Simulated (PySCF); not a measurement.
Gas-phase reaction: GeH2 + 3 I2 → GeI4 + 2 HI

Energies from PySCF, thermal terms from the rigid-rotor harmonic-oscillator model, ideal gas at 1 bar. † marks an energy on the PBE0/def2-TZVP geometry and frequencies. MP2 freezes the core. All species are closed-shell singlets. I: scalar-relativistic def2 core potential, no spin-orbit coupling. Ge: all electrons, no relativistic terms. GeH2: computed as isolated molecules; such fragments, hydroxides, amides, oligomers or adducts are transient or little studied in the gas. MP2 isn't extrapolated to the basis-set limit.

```
level               ΔH°(298 K), kJ
------------------  --------------
HF/def2-TZVP†                  [?]
M06-2X/def2-TZVP†             -489
MP2/def2-TZVPP†                [?]
LDA/def2-TZVP†                -512
ωB97M-V/def2-TZVP†             [?]
ωB97X-V/def2-TZVP†            -483
```

**Question.** What belongs in the gaps?

**Answer.** 
- HF/def2-TZVP†, ΔH°(298 K), kJ: -447
- MP2/def2-TZVPP†, ΔH°(298 K), kJ: -568
- ωB97M-V/def2-TZVP†, ΔH°(298 K), kJ: -472
